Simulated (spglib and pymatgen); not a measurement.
Zn(CuO2)2: tetragonal, a = 5.4206 Å, b = 5.4206 Å, c = 10.3680 Å, α = 90.00°, β = 90.00°, γ = 90.00°.

Task: Compute d for (131) and (212) and their interplanar angle.

Result: d(131) = 1.691 Å, d(212) = 2.196 Å, angle between normals 45.5°; both lie in the zone [1 0 -1].

Task: Give the spacings of the planes (332) and (301) and the angle between them.

Result: d(332) = 1.241 Å, d(301) = 1.780 Å, angle between normals 44.2°; both lie in the zone [1 1 -3].

Task: Give the spacings of the planes (3 -1 1) and (233) and the angle between them.

Result: d(3 -1 1) = 1.691 Å, d(233) = 1.379 Å, angle between normals 72.4°; both lie in the zone [-6 -7 11].

Coordinates from mp-1047156 of the Materials Project (computed, not measured). By spglib and pymatgen, symprec 0.01 Å.
